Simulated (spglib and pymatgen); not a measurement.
This cell was written in a non-standard basis with a shifted origin.

```
Ce4Si3Rh4
1.0
   23.30957     0.00000    -7.42077
  -13.01608     2.81428     7.42077
   -2.72258     0.00000     7.42077
Ce Rh Si
8 8 6
Cartesian
  5.05548   2.06591   1.10896
 -9.48616   1.95097   6.81175
  2.16863   0.67599   3.10136
 -0.92793   0.67599   4.28498
  7.84000   0.56105   2.56699
 16.71027   0.56105  -2.60143
 -3.81479   2.06591   6.27738
 10.72685   1.95097   0.57459
 -6.68756   1.89322   7.90312
 -3.72654   0.73374   3.19360
 -2.68102   1.97495   9.09356
  5.20567   1.89322   6.90399
  1.19913   1.97495   5.71355
  4.96723   0.73374   4.19274
 11.69634   0.65201  -2.03760
 12.85392   0.65201   2.00316
 -0.74095   1.91686   7.40355
  6.85855   2.06765   5.10794
  3.31434   0.55931   5.98878
 -8.34044   2.06765   9.69917
 -2.07365   0.55931   1.39755
 10.91384   0.71010   3.69317
```

**Question.** What is the symmetry of this crystal? Give space group, standard cell and sites.

**Answer.** Monoclinic, point group 2/m, Pearson symbol mS44; the primitive cell holds 22 atoms. Sites, in one of the equivalent choices of origin:

Space group C2/c (No. 15); a = 20.587 Å, b = 5.629 Å, c = 7.904 Å, α = γ = 90.00°, β = 110.15°

```
atom  site  symmetry       x       y       z
----  ----  --------  ------  ------  ------
Ce      8f         1  0.1694  0.3837  0.4018
Ce      8f         1  0.0647  0.1367  0.6703
Si      8f         1  0.1718  0.1160  0.0594
Si      4e         2  0.0000  0.3572  0.2500
Rh      8f         1  0.0641  0.3675  0.0223
Rh      8f         1  0.2800  0.3530  0.1827
```

Coordinates from mp-1006390 of the Materials Project (computed, not measured). Analysis: spglib and pymatgen, 0.01 Å.
